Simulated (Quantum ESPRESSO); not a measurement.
Field gradients of Cs2AlTlCl6 from PBE PAW (JTH datasets; density from pw.x of a modified build of Quantum ESPRESSO, gradients reconstructed from it by a script), 25 Ha, k-mesh 4×4×4 through Γ:

```
AlCs2TlCl6
1.0
    0.00000     5.45758     5.45758
    5.45758     0.00000     5.45758
    5.45758     5.45758     0.00000
Cs Al Tl Cl
2 1 1 6
Direct
  0.75000   0.75000   0.75000
  0.25000   0.25000   0.25000
  0.00000   0.00000   0.00000
  0.50000   0.50000   0.50000
  0.78413   0.21587   0.21587
  0.21587   0.78413   0.78413
  0.21587   0.78413   0.21587
  0.78413   0.21587   0.78413
  0.21587   0.21587   0.78413
  0.78413   0.78413   0.21587
```
Geometry: a computed entry of the Materials Project; it was not checked against measured cells. It is Cs2AlTlCl6 in Fm-3m; whether this form has been observed was not checked. Stability against distortions was not tested.

Vzz is the sum of three terms, each taken along its main axis: the smooth valence density, the ions (nucleus and frozen core) with the augmentation charges of all other spheres, and the all-electron minus smooth density in the atom's own sphere. The split hangs on the datasets.  Cores are frozen. Against all-electron runs on small test molecules, this scheme's |Vzz| missed by −3 to −9 % on Cl.

| site | smooth valence density | ions and other spheres | own sphere | Vzz (a.u.) |
|---|---|---|---|---|
| Cl (atoms 5, 6, 7, 8, 9, 10) | -0.037 | 0.127 | ? | ? |

Question: Some entries are withheld; supply them.

Answer: 
- Cl (atoms 5, 6, 7, 8, 9, 10), own sphere: 1.148
- Cl (atoms 5, 6, 7, 8, 9, 10), Vzz (a.u.): 1.238
